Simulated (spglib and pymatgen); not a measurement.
Space group R3c, hexagonal axes (No. 161); a = b = 8.732 Å, c = 22.016 Å, α = β = 90.00°, γ = 120.00°

| atom | site | symmetry | x | y | z |
|---|---|---|---|---|---|
| Cd | 6a | 3. | 0.0000 | 0.0000 | 0.0029 |
| Fe | 6a | 3. | 0.0000 | 0.0000 | 0.1474 |
| Sn | 6a | 3. | 0.0000 | 0.0000 | 0.3536 |
| P | 18b | 1 | 0.0025 | 0.2937 | 0.2487 |
| O | 18b | 1 | 0.0075 | 0.1974 | 0.1917 |
| O | 18b | 1 | 0.1651 | 0.1868 | 0.4176 |
| O | 18b | 1 | 0.1863 | 0.1651 | 0.0822 |
| O | 18b | 1 | 0.2065 | 0.0119 | 0.3084 |

Task: List the strongest reflections for Cu Kα radiation (λ = 1.54184 Å).

Result: Simulated powder pattern, Cu Kα, λ = 1.54184 Å (kinematic, ideal powder, no thermal factors, no anomalous dispersion; the 30 strongest lines at most, above 1 %, up to 2θ = 90°):

```csv
2θ (°),I/Imax (%),hkl
14.21,14,(0 1 -1 2)
19.95,5.5,(1 0 -1 4)
20.34,100,(1 1 -2 0)
23.71,39,(1 1 -2 3)
24.26,4.9,(0006)
24.90,14,(2 0 -2 2)
28.64,5.1,(0 2 -2 4)
31.57,5.8,(2 1 -3 1)
31.86,80,(1 1 -2 6)
32.36,9.9,(1 2 -3 2)
34.69,6.6,(0 1 -1 8)
35.62,36,(3 0 -3 0)
40.54,9.1,(2 0 -2 8)
41.36,7.1,(2 2 -4 0)
43.56,17,(0 3 -3 6)+(3 0 -3 6)
45.77,23,(1 2 -3 8)
48.53,28,(2 2 -4 6)
55.05,11,(3 1 -4 8)
55.70,22,(4 1 -5 0)
60.10,5.8,(0 1 -1 14)
61.63,22,(4 1 -5 6)+(1 4 -5 6)
62.63,5.1,(0 3 -3 12)+(3 0 -3 12)
63.98,5.2,(3 3 -6 0)
64.14,6.3,(2 0 -2 14)
68.05,8.0,(1 2 -3 14)
75.42,7.0,(6 0 -6 0)
75.58,5.1,(3 1 -4 14)
82.85,5.7,(2 3 -5 14)
84.20,8.1,(5 2 -7 6)+(2 5 -7 6)
85.76,4.9,(3 4 -7 8)
```

Coordinates from mp-684826 of the Materials Project (computed, not measured). By spglib and pymatgen, symprec 0.01 Å.
